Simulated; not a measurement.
**Screening in CsPbCl3 (Pm-3m)**

Aim: the electronic dielectric constant of CsPbCl3 (Pm-3m) by perturbation theory, a sum over states and the RPA step of G0W0.

Main program and level: unnamed code; linear response on PBE, plane waves, PAW.

### Step 1. The starting structure

The structure is cubic, space group Pm-3m (No. 221). The conventional cell has a = 5.605 Å, b = 5.605 Å, c = 5.605 Å, α = 90.00°, β = 90.00°, γ = 90.00°. Cs has 12 Cl at 3.96 Å nearest. Nearest to Pb lie 6 Cl at 2.80 Å. Nearest to Cl lie 2 Pb at 2.80 Å and 4 Cs at 3.96 Å. Farther neighbours and most contacts between anions are not listed.

The cell and positions come from the Crystallography Open Database and are kept as given unless a step says otherwise. Spin-orbit coupling is left out unless a step names it. The default PAW set here is soft_2. Its files were made with PBE.

### Step 2. Response to a homogeneous field

The response to a uniform field gives ε∞, a yardstick for the screening that GW builds on its mesh.

This step: dielectric response by perturbation theory, PBE, plane waves, PAW.

input.yaml reads:

```yaml
crystal:
  lattice:
    - [5.605, 0.0, 0.0]
    - [0.0, 5.605, 0.0]
    - [0.0, 0.0, 5.605]
  atoms:
    - { symbol: Cs, position: [0.0, 0.0, 0.0] }
    - { symbol: Pb, position: [0.5, 0.5, 0.5] }
    - { symbol: Cl, position: [0.5, 0.5, 0.0] }
    - { symbol: Cl, position: [0.0, 0.5, 0.5] }
    - { symbol: Cl, position: [0.5, 0.0, 0.5] }
kpoints:
  mp_grid: { grid: [4, 4, 4] }
hamiltonian:
  xc: pbe
scf:
  occupations: { method: fixed }
dielectric: {}
```

Started as:

```bash
$ dft run input.yaml --threads 3 --pin off --max-ram 64512MiB --backend cuda --events-out ev --progress --plain --runs-dir out --devices 1 --max-vram 24GiB  # rebuilt from the run's record
```

Numbers of over 12 decimals in the logs are rounded to 6 here.

What it wrote:

```text
GPUs: using 1 of 1 available (devices: 1).
Engine: dft, x86_64-unknown-linux-gnu
Pseudopotentials: kind: paw
Pseudopotential: Cs, paw, valence charge 9, recommended cutoff 420 eV (normal), Cs.paw
Pseudopotential: Pb, paw, valence charge 14, recommended cutoff 420 eV (normal), Pb.paw
Pseudopotential: Cl, paw, valence charge 7, recommended cutoff 420 eV (normal), Cl.paw
Functional definition: PBE
  parameter kappa = 0.804
  parameter beta = 0.066725
  exchange = pbe_x(kappa = kappa, mu = beta*pi^2/3)
  correlation = pbe_c(beta = beta)
device memory: the entry about to start is reckoned to put 1.4 GiB on a device that reports 62.7 GiB free (of which the cap on the GPU budget leaves the run 24.0 GiB)
GPU FFT provider: cuFFT
GPU libraries: cuBLAS 13.8.2, cuFFT 12.4.0, cuSOLVER 12.3.4
Crystal: 5 atoms, lattice volume = 176.087 Å³
Basis set: ecut = 420 eV, 3407 PW (Γ), exchange–correlation on 80×80×80 points (8 copies of the dense FFT grid, shifted against one another)
Bands: 27, of which v1, the nominal top of the filled ones, is band 22 counted from 1 (21 counted from 0)
Symmetry: 48 space group operations
k-points: 18 of 64 (irreducible under 8 space group operations, time reversal used)
Non-local potential: Cs, projectors of the file, l = 0: 3, l = 1: 2, l = 2: 2, l = 3: 2
Non-local potential: Pb, projectors of the file, l = 0: 2, l = 1: 2, l = 2: 2, l = 3: 2
Non-local potential: Cl, projectors of the file, l = 0: 2, l = 1: 2, l = 2: 2
PAW form: soft (Blöchl's): semilocal exchange-correlation on the pseudo side does not see the compensation charge
PAW one-centre angular grid: Cs, 194 points (default); XC on 64 Gauss nodes
PAW one-centre angular grid: Pb, 590 points (default); XC on 64 Gauss nodes
PAW one-centre angular grid: Cl, 110 points (default); XC on 64 Gauss nodes
Initial density: superposition of atomic densities (neutral atoms: chi_scale 0, normalization atom), corrected by the library's trained network
Initial wavefunctions: pseudopotential atomic-orbital guess
GPU buffer pool allocated for 64000 grid points (all kernels)
GPU transforms: local potential and band sums: pruned to the plane-wave sphere, on 40×40×40
Functional: x = pbe(κ = 0.804, μ = 0.219515), c = pbe(β = 0.066725)
SCF iter   1: F=—  HF=-20823.254483 eV  |F-HF|=—  |Δ(HF+E_count)|=         —  Δρ=4.80e-4  dr2=5.50e-4  ethr=1.77e-3  ⟨swp⟩=4.7  Hψ=2113  notcnv=0  defer=45
preconditioner: auto → Resta (q_TF=auto, 2.165 Å⁻¹)  ε∞=2.9  [insulator: Δε(μ)=1.936 eV  Ē_g=13.257 eV  n_scr=26 (ndim 8)  ℏωp=18.1 eV  f_vac=0.062  ε∞_Penn≈2.9]
SCF iter   2: F=—  HF=-20823.254574 eV  |F-HF|=—  |Δ(HF+E_count)|=   9.10e-5  Δρ=2.09e-4  dr2=8.99e-5  ethr=1.25e-6  ⟨swp⟩=2.6  Hψ=1076  notcnv=0  defer=53
SCF iter   3: F=—  HF=-20823.254620 eV  |F-HF|=—  |Δ(HF+E_count)|=   4.61e-5  Δρ=6.08e-5  dr2=4.24e-6  ethr=2.04e-7  ⟨swp⟩=2.1  Hψ=760  notcnv=0  defer=52
SCF iter   4: F=—  HF=-20823.254567 eV  |F-HF|=—  |Δ(HF+E_count)|=   5.27e-5  Δρ=1.57e-5  dr2=6.78e-7  ethr=9.63e-9  ⟨swp⟩=2.0  Hψ=758  notcnv=0  defer=44
SCF iter   5: F=—  HF=-20823.254568 eV  |F-HF|=—  |Δ(HF+E_count)|=   4.91e-7  Δρ=2.73e-6  dr2=1.69e-8  ethr=1.54e-9  ⟨swp⟩=2.4  Hψ=814  notcnv=0  defer=44
SCF iter   6: F=—  HF=-20823.254568 eV  |F-HF|=—  |Δ(HF+E_count)|=   3.86e-8  Δρ=7.66e-7  dr2=1.12e-9  ethr=3.84e-11  ⟨swp⟩=2.2  Hψ=850  notcnv=0  defer=44
SCF iter   7: F=-20823.254568 eV  HF=-20823.254568 eV  |F-HF|=8.73e-11  |Δ(HF+E_count)|=  3.57e-10  Δρ=1.79e-7  dr2=7.22e-11  ethr=1.00e-12  ⟨swp⟩=10.9  Hψ=2484  notcnv=0
SCF 1 converged in 7 iterations: F = -20823.254568 eV  dr2 = 7.22e-11
  greatest PAW one-centre occupation: 0.983 electrons in one spin orbital (limit 2), on the Pb atom at site 1 (counted from 0), in its partial waves of l = 2
the response reads at least the filled bands of the reference SCF and the lowest empty band at each k-point, and that SCF's band table does not vouch for those bands. The notice of the band table in this run's record says why
device memory: the entry about to start is reckoned to put 0.1 GiB on a device that reports 63.4 GiB free (of which the cap on the GPU budget leaves the run 24.0 GiB)
device memory: the entry about to start is reckoned to put 1.5 GiB on a device that reports 63.6 GiB free (of which the cap on the GPU budget leaves the run 24.0 GiB)
DFPT response loops at Γ: preconditioner auto → Resta (q_TF=auto, 2.165 Å⁻¹)  ε∞=5.6 (no band partly filled); β = 1.00, the filter's whole step (`scf.mixing.beta` (0.50) is not read by the response loops at its default; to damp them type it under 1.00, their step now; it binds the ground state too); Broyden in place of MSR1
── the response to a field inside a basis, on 10×10×10 k-points: an SCF that follows is theirs, and a resumed run solves both again ──
device memory: the entry about to start is reckoned to put 0.3 GiB on a device that reports 66.2 GiB free (of which the cap on the GPU budget leaves the run 24.0 GiB)
GPU FFT provider: cuFFT
GPU libraries: cuBLAS 13.8.2, cuFFT 12.4.0, cuSOLVER 12.3.4
Bands: 23, of which v1, the nominal top of the filled ones, is band 22 counted from 1 (21 counted from 0)
k-points: 35 of 1000
Initial density: handed on by an earlier stage of this run
Initial wavefunctions: pseudopotential atomic-orbital guess (no wavefunctions were taken with the density)
GPU buffer pool allocated for 64000 grid points (all kernels)
GPU transforms: band sums: pruned to the plane-wave sphere, on 40×40×40
Eigensolver: Dense (35 Hₖ)
SCF iter   1: F=—  HF=-20823.265948 eV  |F-HF|=—  |Δ(HF+E_count)|=         —  Δρ=3.77e-4  dr2=2.34e-4  ethr=1.00e-1
preconditioner: auto → Resta (q_TF=auto, 2.165 Å⁻¹)  ε∞=3.3  [insulator: Δε(μ)=2.219 eV  Ē_g=11.980 eV  n_scr=26 (ndim 8)  ℏωp=18.1 eV  f_vac=0.062  ε∞_Penn≈3.3]
SCF iter   2: F=—  HF=-20823.265902 eV  |F-HF|=—  |Δ(HF+E_count)|=   4.63e-5  Δρ=1.82e-4  dr2=4.14e-5  ethr=5.33e-7
SCF iter   3: F=—  HF=-20823.265897 eV  |F-HF|=—  |Δ(HF+E_count)|=   4.80e-6  Δρ=3.89e-5  dr2=3.03e-6  ethr=9.40e-8
SCF iter   4: F=—  HF=-20823.265896 eV  |F-HF|=—  |Δ(HF+E_count)|=   2.41e-7  Δρ=6.37e-6  dr2=1.43e-7  ethr=6.88e-9
SCF iter   5: F=-20823.265896 eV  HF=-20823.265896 eV  |F-HF|=1.01e-9  |Δ(HF+E_count)|=   7.35e-9  Δρ=1.74e-6  dr2=9.88e-9  ethr=3.25e-10
SCF 1 converged in 5 iterations: F = -20823.265896 eV  dr2 = 9.88e-9
device memory: the entry about to start is reckoned to put 0.1 GiB (of the 0.1 GiB reckoned in all, the device holds 0.1 GiB already) on a device that reports 66.2 GiB free (of which the cap on the GPU budget leaves the run 23.9 GiB)
device memory: the entry about to start is reckoned to put 2.4 GiB on a device that reports 66.1 GiB free (of which the cap on the GPU budget leaves the run 23.8 GiB)
DFPT response loops at Γ: preconditioner auto → Resta (q_TF=auto, 2.165 Å⁻¹)  ε∞=5.2 (no band partly filled); β = 1.00, the filter's whole step (`scf.mixing.beta` (0.50) is not read by the response loops at its default; to damp them type it under 1.00, their step now; it binds the ground state too); Broyden in place of MSR1
WARN: field response: inside a basis, on 10×10×10 points, no mesh in reach settles it: take ε∞, Z* and everything formed from them with what they may err, as stated (eps_inf_uncertainty, zstar_uncertainty_e), and compare with field_mesh: kpoints on a denser kpoints.mp_grid
SCF converged after 7 iterations
Free energy (F): -20823.254568 eV
Harris-Foulkes:  -20823.254568 eV  (|F-HF|=8.73e-11)
Internal energy: -20823.254568 eV  (E = F + TS)
E sigma→0 (E₀):  -20823.254568 eV
Fermi energy:    4.122136 eV
--- Per-component energies (eV) ---
  E_band       = -234.020664
  E_kinetic    = 913.644588
  E_local      = -2668.271084  (includes V_loc(G=0)·N_el)
  E_nonlocal   = 465.775189
  E_hartree    = 1011.036455
  E_xc         = -718.582102
  E_vxc        = -627.253659  (∫ρ·V_xc dr)
  E_paw        = -17446.658625  (= ΣΔE_a)
  E_vpaw       = -339.988964  (= ΣTr[D̂ρ^β])
  E_aug_tail   = 0.000317  (compensation charges beyond the density's cutoff)
  E_ewald      = -2380.199303
  E_smearing   = -0.000000  (= −TS)
  E_closure    = 0.000000  (closes the sum)
  Σ components = -20823.254568   (vs F -20823.254568, Δ=0.00e0)
--- Band table (eV; the first three rows and the last of 18) ---
  k-point 0: bands = [... 18 lower, 1.4707, 1.5782, 1.5782, 1.5782, 7.4573, 8.3925, 8.3925, 9.3016, ... 1 higher]
  k-point 1: bands = [... 18 lower, 1.4216, 1.5233, 1.5233, 1.6771, 7.9621, 8.7425, 8.7969, 8.9438, ... 1 higher]
  k-point 2: bands = [... 18 lower, 1.3729, 1.4678, 1.4678, 2.4264, 7.1389, 8.7951, 9.3023, 9.4428, ... 1 higher]
  k-point 17: bands = [... 18 lower, 1.8981, 1.8981, 1.8981, 4.1221, 6.0485, 6.0485, 6.0485, 9.2141, ... 1 higher]
--- Dielectric response (ions clamped): 3 representative field directions + reference, inside a basis on a mesh of 1000 k-points (Σ response iterations 12) ---
  ε∞ (high-frequency dielectric tensor):
        3.935175     0.000000     0.000000
        0.000000     3.935175     0.000000
        0.000000     0.000000     3.935175
  Born effective charges Z* (e; rows j = field, columns β = displacement):
    site 0:
         1.31891    0.00000    0.00000
        -0.00000    1.31891    0.00000
         0.00000    0.00000    1.31891
    site 1:
         3.92493   -0.00000    0.00000
        -0.00000    3.92493    0.00000
        -0.00000    0.00000    3.92493
    site 2:
        -0.72797   -0.00000    0.00000
         0.00000   -0.72797    0.00000
         0.00000    0.00000   -3.78790
    site 3:
        -3.78790    0.00000   -0.00000
         0.00000   -0.72797    0.00000
         0.00000    0.00000   -0.72797
    site 4:
        -0.72797    0.00000    0.00000
        -0.00000   -3.78790    0.00000
         0.00000    0.00000   -0.72797
  Z* charge neutrality: 2.153e-3 e pre-enforcement
  solved inside a basis spanned on kpoints, on 10×10×10 k-points, which do not settle them: ε∞ is read to err by 3.4e-2, Z* by 4.5e-2 e (field_mesh: kpoints solves on kpoints); Z* is corrected for what the basis lacks
```

Wall time 17 s (1 × NVIDIA H100 80GB HBM3 (shared by 3 runs) with 3 threads of AMD EPYC 7R13 (Zen 3), shared host); peak memory 1.8 GiB; 29 s of CPU time.

This step gave:

```yaml
stated_error_of_eps_infinity: 0.034
```

One over ε∞ averages 0.25, near the quarter of exact exchange in PBE0.

High-frequency dielectric tensor:

```
3.94 0.00 0.00
0.00 3.94 0.00
0.00 0.00 3.94
```

Born effective charge (e), principal values of the symmetric part by kind of site:

| atom | atoms with these values | low | middle | high | mean |
| --- | --- | --- | --- | --- | --- |
| Cs1 | 1 | 1.32 | 1.32 | 1.32 | 1.32 |
| Pb2 | 1 | 3.92 | 3.92 | 3.92 | 3.92 |
| Cl3 | 3 | -3.79 | -0.73 | -0.73 | -1.75 |

In full for Pb2:

```
3.92 0.00 0.00
0.00 3.92 0.00
0.00 0.00 3.92
```

### Step 3. Independent-particle spectrum

The independent-particle spectrum shows where the oscillator strength lies, before excitons and local fields.

This step: independent-particle optics on PBE, plane waves, PAW.

input.yaml, as its differences from that of step 2:

```diff
@@ -17,2 +17,4 @@
   occupations: { method: fixed }
-dielectric: {}
+  n_extra_bands: 120
+output:
+  optics: { e_range: [0, 25], de: 0.1, sigma: 0.2 }
```

What it wrote:

```text
[...]
GPUs: using 1 of 1 available (devices: 1).
[...]
GPU FFT provider: cuFFT
GPU libraries: cuBLAS 13.8.2, cuFFT 12.4.0, cuSOLVER 12.3.4
Crystal: 5 atoms, lattice volume = 176.087 Å³
Basis set: ecut = 420 eV, 3407 PW (Γ)
Bands: 142, of which v1, the nominal top of the filled ones, is band 22 counted from 1 (21 counted from 0)
Symmetry: 48 space group operations
[...]
k-points: 10 of 64
[...]
GPU buffer pool allocated for 64000 grid points (all kernels)
[...]
SCF iter   1: F=—  HF=-20823.254893 eV  |F-HF|=—  |Δ(HF+E_count)|=         —  Δρ=9.27e-4  dr2=2.61e-3  ethr=1.77e-3  ⟨swp⟩=4.9  Hψ=4976  notcnv=0  defer=1155
[...]
SCF iter  10: F=-20823.254648 eV  HF=-20823.254648 eV  |F-HF|=0.00e0  |Δ(HF+E_count)|=  7.64e-11  Δρ=1.10e-8  dr2=2.40e-13  ethr=1.00e-12  ⟨swp⟩=16.3  Hψ=15705  notcnv=0
SCF 1 converged in 10 iterations: F = -20823.254648 eV  dr2 = 2.40e-13
[...]
Optics k sum: 0 of 10 k-points
Optics k sum: 1 of 10 k-points
[...]
Optics k sum: 10 of 10 k-points
[...]
SCF converged after 10 iterations
Free energy (F): -20823.254648 eV
[...]
Internal energy: -20823.254648 eV  (E = F + TS)
E sigma→0 (E₀):  -20823.254648 eV
Fermi energy:    4.122120 eV
[...]
--- Band table (eV; the first three rows and the last of 10) ---
  k-point 0: bands = [... 18 lower, 1.4707, 1.5782, 1.5782, 1.5782, 7.4575, 8.3927, 8.3927, 9.3016, ... 116 higher]
  k-point 1: bands = [... 18 lower, 1.4216, 1.5234, 1.5234, 1.6772, 7.9622, 8.7426, 8.7971, 8.9439, ... 116 higher]
  k-point 2: bands = [... 18 lower, 1.3729, 1.4678, 1.4678, 2.4264, 7.1389, 8.7953, 9.3025, 9.4428, ... 116 higher]
  k-point 9: bands = [... 18 lower, 1.8981, 1.8981, 1.8981, 4.1221, 6.0485, 6.0485, 6.0485, 9.2141, ... 116 higher]
```

Wall time 8.8 s (1 × NVIDIA H100 80GB HBM3 (shared by 3 runs) with 3 threads); peak memory 1.5 GiB; 20 s of CPU time.

Numbers from this step:

- ε∞ without local fields (xx, yy, zz): 4.300, 4.300, 4.300
- electrons in the f-sum (xx, yy, zz): 41.73, 41.73, 41.73
- bands in the explicit sum (the static value is completed to all bands): 142

The sum gives ε∞ = 4.30 without local fields.

(Part 1 of 2 ends here.)

[Paths, hosts, dates, memory and timing lines, banners, echoed tables and standing remarks are left out of the program output.]

[Logs are printed without paths, hosts, clocks, repeated set-up lines and the standing remarks that a program may print on its own settings, such as how far it seeks lower states.]

[Runs of the session that timed out or met a known fault of the program may be left out.]

[Cells called generated may have been cut or substituted from an entry of the Crystallography Open Database or the Materials Project.]

[Hosts, paths, dates, database ids (printed as entryN), source tags and the programs' standing remarks are cut or masked in the printed files.]
